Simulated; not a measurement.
# TaZnAu in the AlB2 type: electron–phonon coupling and resistivity, part 4 of 4

Question: is the lattice of TaZnAu in the AlB2 type stable, and if so, what are its coupling constant and resistivity?

DFT PBE, scalar-relativistic, plane waves, PAW; PAW set soft_1.

So far, coupling constant λ: step 6 (coupling and resistivity: q 2×2×2, k 4×4×6, scattering 8×8×8) 0.453; step 7 (k-mesh 6×6×8, scattering mesh 8×8×12, q mesh 3×3×2) 0.913; step 8 (k-mesh 6×6×8, scattering mesh 12×12×20, q mesh 3×3×2) 1.03. Also log mean phonon energy ħω_log (meV): step 6 11.6; step 7 9.78; step 8 9.59. The relaxed cell has a = 4.458, c = 2.889 Å (conventional setting).

The structure was built from a prototype and need not be the compound's stable phase.

## (9) Resistivity: q 3×3×3, k 9×9×9, scattering 12×12×16 (continued)

Solved on the 3×3×3 mesh alone; all other wavevectors are interpolated. Phonon branches along the path, in cm⁻¹:

```csv
point,branch 1,branch 2,branch 3,branch 4,branch 5,branch 6,branch 7,branch 8,branch 9
Γ,0,0,0,65,101,128,128,219,219
halfway,37,46,64,80,91,112,119,214,223
M,57,65,72,77,80,101,127,206,227
halfway,60,62,67,78,80,92,136,207,226
K,56,62,68,72,81,86,143,207,225
halfway,42,48,64,88,90,105,119,213,224
Γ,0,0,0,65,101,128,128,219,219
halfway,48,48,65,106,121,126,126,214,214
A,54,78,78,118,118,136,155,208,208
halfway,71,77,94,99,112,138,144,208,213
L,77,84,93,111,112,129,136,206,218
halfway,78,89,93,113,116,127,136,204,220
H,78,91,95,117,120,125,136,201,222
halfway,75,77,97,98,112,137,141,206,215
A,54,78,78,118,118,136,155,208,208
jump to L,77,84,93,111,112,129,136,206,218
halfway,73,74,83,101,106,107,126,206,222
M,57,65,72,77,80,101,127,206,227
jump to H,78,91,95,117,120,125,136,201,222
halfway,75,81,82,90,101,114,136,204,223
K,56,62,68,72,81,86,143,207,225
```

The phonon branches as a text plot (rows in cm⁻¹):

```
    222 |******************           *******     ***************
    213 |  ***     ****    ***********       *****
    203 |     *****                 ***********   ***************
    194 |
    184 |
    175 |
    165 |
    156 |                       ***            ***
    146 |        **           **   *          *                **
    137 |       *  *         *  *******************      *  ***
    128 |**   **    *  *********      *******     **********
    118 | ****       **      ******     *****  *** **    ****
    109 |   **       **    **     ******   *****  *****  ** **
     99 |**   **       ****        **     *  **      * **  ** *
     90 |  **   *******     *      * ******** *   *** *  ***** **
     80 |    ******** *         *********************************
     71 |  * ********     ***  *             **    ******    ****
     61 |*********** ***** * **   **           *      ***      **
     52 | * ***   * **    *    ***              **
     43 |  **        ***    *
     33 | **          *    *
     24 | *            ** *
     14 |*             **
      5 |*              **
         Γ    M   K      Γ       A    L   H     A|L     M|H     K
```

By its own test the run is not converged in the mesh. λ = 0.840 and 81.4 μΩ cm at 300 K, against 0.913 and 99.0 in the run with q 3×3×2, k 6×6×8, scattering 8×8×12 (-8.0 % and -17.8 %). The run's own test puts 31 % between its two finest meshes on the component of the resistivity at 300 K that moves most, more than that change. By the run's own test λ moves by 32 % between its two finest scattering meshes.

## (10) Cost and result by level

Times are for 4 threads of Intel Xeon Platinum 8488C (Sapphire Rapids), shared host. The series side by side:

```csv
no.,run,"resistivity at 300 K (μΩ cm, mean of the axes)",coupling constant λ,log mean phonon energy ħω_log (meV),time,memory (GiB)
1,"q 2×2×2, k 4×4×6, scattering 8×8×8",56.31,0.453,11.64,45 s,0.77
2,"q 3×3×2, k 6×6×8, scattering 8×8×12",99.03,0.9127,9.78,2.3 min,0.86
3,"q 3×3×2, k 6×6×8, scattering 12×12×20",90.45,1.029,9.592,2.7 min,1.2
4,"q 3×3×3, k 9×9×9, scattering 12×12×16",81.39,0.8395,10.69,11 min,7.2
```

The Eliashberg function α²F, α²F has structure finer than the step of the table below, so its rows give means over 1 meV, whole bins alone (the curve runs from 0.11 to 28.0 meV). Peaks (meV: height): q 2×2×2, k 4×4×6, scattering 8×8×8 9.3: 0.202, 11.8: 0.453, 16.4: 0.314, 18.1: 0.263; q 3×3×2, k 6×6×8, scattering 8×8×12 8.0: 2.61, 12.4: 0.659; q 3×3×2, k 6×6×8, scattering 12×12×20 8.0: 3.36, 11.5: 0.886; q 3×3×3, k 9×9×9, scattering 12×12×16 8.2: 0.717, 10.2: 0.571, 12.2: 0.620, 14.2: 0.523.

The runs together, line α²F. Eliashberg function α²F, α²F against phonon energy; means over each step:

```csv
phonon energy (meV),"q 2×2×2, k 4×4×6, scattering 8×8×8","q 3×3×2, k 6×6×8, scattering 8×8×12","q 3×3×2, k 6×6×8, scattering 12×12×20","q 3×3×3, k 9×9×9, scattering 12×12×16"
1,1.8e-5,4.4e-5,6.2e-5,6.5e-5
2,2.8e-4,4.8e-4,8.4e-4,9.9e-4
3,0.00141,0.00252,0.00380,0.00483
4,0.00426,0.00728,0.00939,0.0127
5,0.0195,0.0190,0.0195,0.0255
6,0.0527,0.0397,0.0382,0.0506
7,0.0837,0.126,0.148,0.149
8,0.110,1.31,1.65,0.480
9,0.159,0.534,0.584,0.444
10,0.159,0.293,0.311,0.500
11,0.264,0.434,0.448,0.505
12,0.381,0.548,0.588,0.536
13,0.196,0.366,0.355,0.396
14,0.190,0.203,0.202,0.416
15,0.288,0.308,0.298,0.380
16,0.285,0.199,0.204,0.289
17,0.190,0.0598,0.0717,0.280
18,0.214,0.00540,0.00892,0.0335
19,0.0541,0,0,9.3e-4
20,0,0,0,0
21,0,0,0,0
22,0,0,0,0
23,0,0,0,0
24,0,0,0,0
25,0.0159,0.0309,0.0352,0.0270
26,0.0664,0.0802,0.0819,0.102
27,0.0456,0.0556,0.0577,0.0555
```

## (11) Outcome

* run: PBE, q 3×3×3, k 9×9×9, scattering 12×12×16
* coupling constant λ: 0.840
* log mean phonon energy ħω_log: 10.7 meV
* states at the Fermi level: 1.23 states/eV/spin/cell
* resistivity at 300 K: 112, 112, 19.7 μΩ cm (xx, yy, zz)
* Drude plasma energy: 2.79, 2.79, 7.45 eV (xx, yy, zz)
* resistivity times mean free path: 25.8, 25.8, 4.27 × 10⁻¹⁶ Ω m² (xx, yy, zz)
* change between its two finest scattering meshes: λ 32 %, resistivity at 300 K 31 %
* time of that run: 11 min

In words: On the last rung that gave a resistivity at the base settings (q 3×3×3, k 9×9×9, scattering 12×12×16), TaZnAu in the AlB2 type has λ = 0.84 and a phonon-limited resistivity of 81.4 μΩ cm at 300 K. Across the runs of step 10 the resistivity at 300 K runs from 56.3 μΩ cm, mean of the axes (q 2×2×2, k 4×4×6, scattering 8×8×8) to 99.0 μΩ cm, mean of the axes (q 3×3×2, k 6×6×8, scattering 8×8×12), while the wall time spans a factor of 15. The coupling is strong (λ = 0.84), so phonons raise the electrons' mass at the Fermi surface by about 84 %, if this value holds on finer meshes. At 800 K the mean free path from ρℓ/ρ falls to about 0.80 nm in the direction where it is shortest, a few atomic spacings, where real metals begin to saturate below the Boltzmann values. By the run's own test λ moves by 32 % between the two scattering meshes. Values of ρ(T) under 50 K rest on the softest modes, mostly interpolated ones, and are the least sure of the table. The high-temperature form ρ = 2π k_B T λ_tr/(ħ ε₀ ω_p²) gives 125 μΩ cm along x at 300 K, against 112 from the Boltzmann equation; with λ this far from converged in the mesh, the gap between them says little. Conduction is anisotropic: the resistivity differs by a factor of 5.7 between the axes. By their share in the modes' patterns, Ta atoms take 38 % of λ. The three lowest branches give 59 % of λ. By the run's own test, which takes the component that moves most, the resistivity at 300 K moves by 31 % between its two finest scattering meshes, so it is not converged. In the run quoted no mode is imaginary at the wavevectors of the 3×3×3 mesh; wavevectors off that mesh are interpolated. Only scattering by harmonic phonons counts; impurities, grain boundaries and thermal expansion are left out. Spin–orbit coupling, left out here, matters for Au and Ta. The phonon runs are not spin-polarised. The structure was built by hand as an ordered model, and its stability against other phases was not tested.

[Logs are printed without paths, hosts, clocks, repeated set-up lines and the standing remarks that a program may print on its own settings, such as how far it seeks lower states.]

[Hosts, paths, dates, database ids (printed as entryN), source tags and the programs' standing remarks are cut or masked in the printed files.]
